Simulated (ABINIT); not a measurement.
A relaxation of the atoms of the (111) slab of Sr (cut from a parent of space group no. 225; 3 atoms in the cell) with ABINIT.

Computed with PBE, PAW (JTH v2.0 PBE PAW) (plane waves; ABINIT).

Input as run:

```
# Sr, JTH v2.0 PBE PAW
pp_dirpath "./"
pseudos "Sr.GGA_PBE-JTH.xml"
acell 8.0999556768 8.0999556768 39.6833245411
rprim
         1.0000000000   -0.0000000025    0.0000000000
         0.5000000022    0.8660254025    0.0000000000
         0.0000000000    0.0000000000    1.0000000000
natom 3
ntypat 1
znucl 38
typat 1 1 1
xcart
         0.0000000000    0.0000000000    6.9999979963
         2.1431559799    1.2373516747   10.4997555000
         4.2863119597    2.4747033494   13.9995130037
      Angstrom
ecut 544 eV
pawecutdg 1088 eV
pawxcdev 0
ixc 11
occopt 3
tsmear 0.00367493
nband 21
kptopt 1
ngkpt 4 4 1
nshiftk 1
shiftk 0 0 0
nstep 50
tolvrs 1.0e-08
diemac 20
ionmov 22
ntime 40
tolmxf 0.000389
prtwf 0
prtden 0
prtvol 1
```

Output, abridged:

```
   0.00506  -0.06987   0.00000  -0.02860   0.00000   0.00000   0.00786   0.00000   0.00000   0.00000   0.05103   0.00000 ...
   0.00000   0.00000   0.00000   0.00000  -0.02261   0.00000   0.00000   0.00468  -0.01129   0.00000   0.00000   0.05737 ...
   ...  only 12  components have been written...
 Atom #  3
   [... lines left out ...]
  -0.01803   1.27053   0.00000   0.03518   0.00000   0.00000  -0.00724   0.00000   0.00000   0.00000  -0.06987   0.00000 ...
   0.00000   0.00000   2.01155   0.00000   0.00000  -0.00983   0.00000   0.00000   0.00000   0.02261   0.00000   0.00000 ...
   [... 9 lines left out ...]
   ...  only 12  components have been written...

 Write iteration in HIST netCDF file

---OUTPUT-----------------------------------------------------------------------

 Cartesian coordinates (xcart) [bohr]
  1.76327143507763E-08  1.02560750808226E-08  1.32287210819886E+01
  4.04997786197268E+00  2.33825579525040E+00  1.98416623572598E+01
  8.09995570631265E+00  4.67651158024473E+00  2.64546036325310E+01
 Reduced coordinates (xred)
  1.44585563891890E-09  1.46206916943707E-09  3.33357177982595E-01
  3.33333334779189E-01  3.33333334795402E-01  5.00000002185043E-01
  6.66666668112522E-01  6.66666668128736E-01  6.66642826387490E-01
 Cartesian forces (fcart) [Ha/bohr]; max,rms= 6.42328E-04 3.02796E-04 (free atoms)
 -4.25506756856117E-27  7.36999326140192E-27  6.42327980764709E-04
 -0.00000000000000E+00 -0.00000000000000E+00  3.61400724161835E-20
  4.25506756856117E-27 -7.36999326140192E-27 -6.42327980764710E-04
 Gradient of E wrt nuclear positions in reduced coordinates (gred)
  3.44658588563762E-26 -3.44658588563762E-26 -2.54897097225154E-02
 -0.00000000000000E+00 -0.00000000000000E+00 -1.43415822263027E-18
 -3.44658588563762E-26  3.44658588563762E-26  2.54897097225154E-02
 Total energy (etotal) [Ha]= -9.31039907719929E+01

 Difference of energy with previous step (new-old):
           Absolute (Ha)=-8.55277E-07
           Relative     =-9.18626E-09
 fconv : at Broyd/MD step   2, gradients have not converged yet.
  max grad (force/stress) = 6.4233E-04 > tolmxf= 3.8900E-04 ha/bohr (free atoms)

--- !Ionmov22Error
src_file: m_pred_bfgs.F90
src_line: 798
mpi_rank: 0
message: |
    Lbfgs routine failed. Returned value: 0
    Restart your calculation from last step or try a different ionmov
...

 abinit_abort: decision taken to exit. Check above messages for more info
Abort(13) on node 0 (rank 0 in comm 0): application called MPI_Abort(MPI_COMM_WORLD, 13) - process 0
```

The program stopped with an error. 

The starting cell has typed, rounded lattice constants, without a prior relaxation at this level. The slab is cut from that crystal, and its faces start unrelaxed. Its lattice was rescaled by up to half a per cent.

Cost on one core of a shared machine: roughly 90 s.
